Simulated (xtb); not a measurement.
Br₄Ge, charge +1, doublet, geometry from GFN2-xTB (a state made from the parent by changing its charge; the spin is typed, not shown lowest); GFN1-xTB with ALPB(acetone) in xtb.

The xtb input:
```
$ xtb mol.xyz --gfn 1 --chrg 1 --uhf 1 --alpb acetone --json

# file mol.xyz
5

Br     2.05900087    -0.88279490     0.83418803
Ge    -0.00000000     0.00000000     0.00000000
Br    -1.14545384    -1.68953444    -1.24422264
Br    -1.36527273     0.70423588     1.83160129
Br     0.45172569     1.86809346    -1.42156668
```

Output, abridged:

```
   ID    Z sym.   atoms
    1   35 Br     1, 3-5
    2   32 Ge     2

           -------------------------------------------------
          |                Calculation Setup                |
           -------------------------------------------------

           -------------------------------------------------
          |                 G F N 1 - x T B                 |
           -------------------------------------------------

      * Solvation model:               ALPB
        Solvent                        acetone
        Parameter file                 internal GFN1-xTB/ALPB
        Dielectric constant                2.0700E+01
        Reference state                gsolv [1 M gas/solution]
        Free energy shift                  1.3295E-02 Eh       8.3427E+00 kcal/mol
        Temperature                        2.9815E+02 K
        Density                            7.9000E-01 kg/L
        Solvent mass                       5.8080E+01 g/mol
        Interaction kernel             P16
        Born radius scaling (c1)           2.0185E+00
        Born radii integrator          GBOBC
        Born offset                        0.0000E+00 a0       0.0000E+00 AA
        H-bond correction              true
        Ion screening                  false
        Surface tension                    1.0000E-05 Eh       1.5569E+01 dyn/cm
        Grid points                               230 per atom

          ...................................................
          :                      SETUP                      :
          :.................................................:
          :  # basis functions                  50          :
          :  # atomic orbitals                  45          :
          :  # shells                           15          :
          :  # electrons                        31          :
          :  # halogen bonds                     0          :
          :  max. iterations                   250          :
          :  Hamiltonian                  GFN1-xTB          :
          :  restarted?                      false          :
          :  GBSA solvation                   true          :
          :  PC potential                    false          :
          :  electronic temp.          300.0000000     K    :
          :  accuracy                    1.0000000          :
          :  -> integral cutoff          0.2500000E+02      :
          :  -> integral neglect         0.1000000E-07      :
          :  -> SCF convergence          0.1000000E-05 Eh   :
          :  -> wf. convergence          0.2000000E-04 e    :
          :  Broyden damping             0.4000000          :
          :  net charge                          1          :
          :  unpaired electrons                  1          :
          ...................................................

 iter      E             dE          RMSdq      gap      omega  full diag
   1    -16.9163516 -0.169164E+02  0.625E+00    3.64       0.0  T
   2    -16.9197279 -0.337630E-02  0.336E+00    3.59       1.0  T
   3    -16.5932499  0.326478E+00  0.351E+00    4.37       1.0  T
   4    -16.8940467 -0.300797E+00  0.155E+00    3.58       1.0  T
   5    -16.9160078 -0.219611E-01  0.932E-01    3.83       1.0  T
   6    -16.9310349 -0.150271E-01  0.526E-02    3.73       1.0  T
   7    -16.9310330  0.190930E-05  0.546E-02    3.73       1.0  T
   8    -16.9310716 -0.386491E-04  0.447E-03    3.73      10.0  T
   9    -16.9310690  0.263546E-05  0.156E-02    3.73       2.9  T
  10    -16.9310713 -0.230247E-05  0.590E-03    3.73       7.6  T
  11    -16.9310719 -0.589833E-06  0.339E-04    3.73     132.0  T
  12    -16.9310719 -0.118314E-08  0.887E-05    3.73     504.0  T
  13    -16.9310719 -0.866258E-10  0.200E-06    3.73   22398.9  T

   *** convergence criteria satisfied after 13 iterations ***

         :::::::::::::::::::::::::::::::::::::::::::::::::::::
         ::                     SUMMARY                     ::
[...]
         :: total energy             -16.915600230482 Eh    ::
[...]

           -------------------------------------------------
          |                Property Printout                |
           -------------------------------------------------

    * Orbital Energies and Occupations

         #    Occupation            Energy/Eh            Energy/eV
      -------------------------------------------------------------
         1        2.0000           -0.8315125             -22.6266
       ...           ...                  ...                  ...
         4        2.0000           -0.8292114             -22.5640
         5        2.0000           -0.6865509             -18.6820
         6        2.0000           -0.5863474             -15.9553
         7        2.0000           -0.5863474             -15.9553
         8        2.0000           -0.5863474             -15.9553
         9        2.0000           -0.5737959             -15.6138
        10        2.0000           -0.5737959             -15.6138
        11        1.9831           -0.5568534             -15.1528
        12        1.9831           -0.5568534             -15.1528
        13        1.9831           -0.5568534             -15.1528
        14        1.6835           -0.5537231             -15.0676
        15        1.6835           -0.5537231             -15.0676
        16        1.6835           -0.5537231             -15.0676 (HOMO)
        17                         -0.4165913             -11.3360 (LUMO)
        18                         -0.3013156              -8.1992
        19                         -0.3013156              -8.1992
        20                         -0.3013156              -8.1992
        21                         -0.2311453              -6.2898
        22                         -0.2311453              -6.2898
        23                         -0.2240061              -6.0955
        24                         -0.2240061              -6.0955
        25                         -0.2240061              -6.0955
        26                         -0.2073536              -5.6424
        27                         -0.2073536              -5.6424
       ...                                ...                  ...
        45                          0.1411026               3.8396
      -------------------------------------------------------------
                  HL-Gap            0.1371319 Eh            3.7315 eV
             Fermi-level           -0.5190744 Eh          -14.1247 eV

  Mulliken/CM5 charges         n(s)   n(p)   n(d)
     1Br    0.08836  0.11155   1.970  4.955 -0.013
     2Ge    0.64655  0.55379   1.295  1.197  0.862
     3Br    0.08836  0.11155   1.970  4.955 -0.013
     4Br    0.08836  0.11155   1.970  4.955 -0.013
     5Br    0.08836  0.11155   1.970  4.955 -0.013

Wiberg/Mayer (AO) data.
largest (>0.10) Wiberg bond orders for each atom

 ---------------------------------------------------------------------------
     #   Z sym  total        # sym  WBO       # sym  WBO       # sym  WBO
 ---------------------------------------------------------------------------
     1  35 Br   1.316 --     2 Ge   1.083
     2  32 Ge   4.331 --     1 Br   1.083     4 Br   1.083     5 Br   1.083
                             3 Br   1.083
     3  35 Br   1.316 --     2 Ge   1.083
     4  35 Br   1.316 --     2 Ge   1.083
     5  35 Br   1.316 --     2 Ge   1.083
 ---------------------------------------------------------------------------

Topologies differ in total number of bonds
Writing topology from bond orders to xtbtopo.mol

 dipole moment from electron density (au)
     X       Y       Z
   0.0000  -0.0000  -0.0000  total (Debye):    0.000

           -------------------------------------------------
          | TOTAL ENERGY              -16.915600230482 Eh   |
          | GRADIENT NORM               0.038927676780 Eh/α |
          | HOMO-LUMO GAP               3.731548028105 eV   |
           -------------------------------------------------

normal termination of xtb
```
